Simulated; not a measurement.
Worked example: self-consistent single point of Cr (P4/nmm, 2 atoms in the cell) in the unnamed code.

Level of theory: PBE, harder PAW files (source: dft) (plane waves; the unnamed code).

```
Cr
1.0
    2.87136     0.00000     0.00000
    0.00000     2.87136     0.00000
    0.00000     0.00000     2.87136
Cr
2
Direct
  0.00000   0.00000   0.01741
  0.50000   0.50000   0.50000
```
Moments meant for the start (each program seeds them in its own way; μB, in the order of the atoms Cr Cr): 1.5 -1.5.

Reference input (self-consistent single point, DFT, PBE, plane waves, default PAW files): basis.ecutwfc = 30.9 Ry; kpoints.mp_grid.grid = 9 9 9; hamiltonian.xc = pbe; hamiltonian.pseudopotentials = {kind: paw} (the program's default PAW files); magnetization.spin_polarized = true; scf.occupations.method = fermi_dirac; scf.occupations.width = 0.0073 Ry. This run's input differs from it in these lines:

Input for the unnamed code:
```diff
@@ -9,3 +9,3 @@
 basis:
-  ecutwfc: 30.9 Ry
+  ecutwfc: 136.7 Ry
 kpoints:
@@ -17,2 +17,3 @@
     kind: paw
+    source: dft
 magnetization:
```

The program printed (abridged):

```
SCF iter   1: F=—  HF=-6755.213367 eV  |F-HF|=—  |Δ(HF+E_count)|=         —  Δρ=1.16e-1 (↑1.16e-1 ↓1.16e-1)  dr2=8.92e0  dr2_m=3.61e-1  M=-0.000 μB ∫|m|=1.732 μB  β_m=0.30  ethr=3.10e-3  ⟨swp⟩=4.2  Hψ=11555  notcnv=0
Mixer restart at iter 1: flushing history
all-band conjugate gradients solve this SCF's bands
preconditioner: auto → none
   [... lines left out ...]
SCF iter  11: F=—  HF=-6755.563506 eV  |F-HF|=—  |Δ(HF+E_count)|=   4.85e-8  Δρ=1.00e-5 (↑1.00e-5 ↓7.09e-6)  dr2=1.29e-8  dr2_m=1.35e-8  M=-0.000 μB ∫|m|=2.144 μB  β_m=0.72  ethr=3.30e-8  ⟨swp⟩=1.8  Hψ=3507  notcnv=0
SCF iter  12: F=-6755.563506 eV  HF=-6755.563506 eV  |F-HF|=9.00e-8  |Δ(HF+E_count)|=   1.30e-8  Δρ=9.99e-6 (↑9.99e-6 ↓7.59e-6)  dr2=9.35e-8  dr2_m=5.99e-10  M=0.000 μB ∫|m|=2.144 μB  ethr=4.61e-11  ⟨swp⟩=2.0  Hψ=10641  notcnv=0
SCF 1 converged in 12 iterations: F = -6755.563506 eV  dr2 = 9.35e-8
Magnetization: 0.0000 μB (14.0000 up, 14.0000 down)
Absolute magnetization: 2.1444 μB (∫|ρ↑−ρ↓|, with the PAW one-centre terms)
Spin contamination: 0.4360 ħ² per cell (⟨S²⟩ above its minimum at these occupations)
Per-site moments (μB) at R_I (Å): [(0.9952832035416982, 1.0139839017346581), (-0.9952718811607443, 1.0139839017346581)]
Free energy (F): -6755.563506 eV
Internal energy: -6755.532119 eV  (E = F + TS)
E sigma→0 (E₀):  -6755.547813 eV
Entropy (-TS):   -0.031387 eV (-15.694 meV/atom)
Fermi energy:    18.823422 eV
--- Forces (eV/Å), atoms counted from 1 ---
  atom   1  Cr     0.00000000     0.00000000    -0.28161206
  atom   2  Cr    -0.00000000     0.00000000     0.28159853
--- Stress (GPa, compression-positive) ---
       -1.359367       0.000000       0.000000
        0.000000      -1.359367       0.000000
        0.000000       0.000000      -1.391772
  P = ⅓ Tr σ = -1.3702 GPa (-13.702 kbar)
  The stress holds the Pulay correction. Without it, at fixed plane waves, as pw.x and ABINIT print it: P = -1.3728 GPa
```

The run converged in 12 iterations. Against the reference run the pressure hardly changes (-1.35 to -1.37 GPa) and the largest force hardly changes (0.280 to 0.282 eV/Å).

The starting cell has typed, rounded lattice constants, without a prior relaxation at this level. Its lattice was rescaled by up to half a per cent. One atom was moved a little off its site on purpose. The magnetic order is the one reached from the typed start; others were not searched systematically. The unnamed code's pressure includes its estimate of the finite-basis (Pulay) stress.

Cost on one core of a shared machine: roughly 70 s.
